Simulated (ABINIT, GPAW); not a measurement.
A GPAW input for a self-consistent single point of Hf2Al3Au (P1, 6 atoms in the cell) (DFT LDA (Perdew-Wang 92), plane waves, GPAW PAW datasets LDA (gpaw-data 1.0.1)):

```python
from ase import Atoms
from ase.units import GPa
from gpaw import GPAW

atoms = Atoms(['Hf', 'Hf', 'Al', 'Al', 'Al', 'Au'],
              cell=[[2.647120, 1.528315, 4.243900],
                    [-2.647120, 1.528315, 4.243900],
                    [0.000000, -3.056631, 4.243900]],
              scaled_positions=[[0.361675, 0.377377, 0.389652],
                                [0.626956, 0.603088, 0.617627],
                                [0.502835, 0.006545, 0.000271],
                                [0.013561, 0.504659, -0.009118],
                                [-0.005322, 0.019924, 0.487975],
                                [0.000295, -0.011592, 0.013593]],
              pbc=True)

calc = GPAW(mode={'name': 'pw', 'ecut': 550},
            xc='LDA',
            kpts={'size': (4, 4, 4), 'gamma': True},
            occupations={'name': 'fermi-dirac', 'width': 0.1},
            nbands=-12,
            convergence={'density': 1e-05, 'energy': 1e-05},
            symmetry={'symmorphic': False, 'tolerance': 0.0005},
            maxiter=150)

atoms.calc = calc

energy = atoms.get_potential_energy()
print('Energy (eV):', round(energy, 6))
forces = atoms.get_forces()
print('Forces (eV/Ang):')
print(forces.round(5))
stress = atoms.get_stress()
print('Stress (GPa, Voigt):', (stress / GPa).round(4))
```

Q: Write the same calculation as an input for ABINIT.

A: One input that does it (others would too):

```
# Hf2Al3Au, JTH v2.0 LDA PAW
pp_dirpath "./"
pseudos "Hf.LDA_PW-JTH.xml, Al.LDA_PW-JTH.xml, Au.LDA_PW-JTH.xml"
acell 5.2300744013 5.2300744013 5.2300745960 Angstrom
rprim
         0.5061342912    0.2922166843    0.8114416114
        -0.5061342912    0.2922166843    0.8114416114
         0.0000000000   -0.5844335380    0.8114415812
natom 6
ntypat 3
znucl 72 13 79
typat 1 1 2 2 2 3
xred
         0.3616750000    0.3773770000    0.3896520000
         0.6269560000    0.6030880000    0.6176270000
         0.5028350000    0.0065450000    0.0002710000
         0.0135610000    0.5046590000    0.9908820000
         0.9946780000    0.0199240000    0.4879750000
         0.0002950000    0.9884080000    0.0135930000
ecut 26
pawecutdg 52
pawxcdev 0
ixc 7
occopt 3
tsmear 0.1 eV
nband 29
kptopt 1
ngkpt 4 4 4
nshiftk 1
shiftk 0 0 0
nstep 100
tolvrs 1.0e-10
prtwf 0
prtden 0
```

Basis settings and potentials, where a program has them, do not carry over. This input uses DFT, LDA (PW92), plane waves, PAW (JTH v2.0 LDA PAW). LDA parametrisations can differ slightly between programs.

The starting cell comes from a database of computed structures (which also holds hypothetical and non-ambient phases and stackings), without a prior relaxation at this level. Its atoms were displaced at random from the sites of space group no. 166.
